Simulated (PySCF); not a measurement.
Gas-phase reaction: 2 AlCl₃.NH₃ + 3 AlH₂Cl → 3 AlCl₃ + 2 AlH₃.NH₃

Computed with PySCF and rigid-rotor harmonic-oscillator thermochemistry at 1 bar. † marks an energy on the PBE0/def2-TZVP geometry and frequencies. CCSD(T) freezes the core. All species are closed-shell singlets. Adducts (AlCl₃.NH₃, AlH₃.NH₃) have no counterpoise correction, and HF, PBE, BLYP, B3LYP and PBE0 lack dispersion. AlH₂Cl, AlH₃.NH₃: computed as isolated molecules; such fragments, hydroxides, amides, oligomers or adducts are transient or little studied in the gas. CCSD(T) isn't extrapolated to the basis-set limit. The harmonic model lacks anharmonicity and excited electronic states, which grow with temperature; levels with a mode under 35 cm⁻¹ are left out. Soft modes under 120 cm⁻¹ make the harmonic entropy rough for AlCl₃.NH₃.

ΔH° and ΔS° at 298 K: BLYP/def2-TZVP† 85 kJ, -23 J/K; CCSD(T)/def2-SVP† 89 kJ, -23 J/K; HF/def2-TZVP† 109 kJ, -23 J/K; PBE0/def2-QZVP† 96 kJ, -23 J/K.

### Question
With the heat capacities included, give log10 K (1 bar) at 600, 1000, 1400, 1600, 2500 K from BLYP/def2-TZVP†, CCSD(T)/def2-SVP†, HF/def2-TZVP†, PBE0/def2-QZVP†.

### Answer
```json
[
 {"T (K)": "600", "BLYP/def2-TZVP†": "-8.6", "CCSD(T)/def2-SVP†": "-9.0", "HF/def2-TZVP†": "-10.8", "PBE0/def2-QZVP†": "-9.6"},
 {"T (K)": "1000", "BLYP/def2-TZVP†": "-5.7", "CCSD(T)/def2-SVP†": "-5.9", "HF/def2-TZVP†": "-7.0", "PBE0/def2-QZVP†": "-6.3"},
 {"T (K)": "1400", "BLYP/def2-TZVP†": "-4.4", "CCSD(T)/def2-SVP†": "-4.6", "HF/def2-TZVP†": "-5.4", "PBE0/def2-QZVP†": "-4.9"},
 {"T (K)": "1600", "BLYP/def2-TZVP†": "-4.0", "CCSD(T)/def2-SVP†": "-4.2", "HF/def2-TZVP†": "-4.9", "PBE0/def2-QZVP†": "-4.4"},
 {"T (K)": "2500", "BLYP/def2-TZVP†": "-3.0", "CCSD(T)/def2-SVP†": "-3.1", "HF/def2-TZVP†": "-3.6", "PBE0/def2-QZVP†": "-3.3"}
]
```
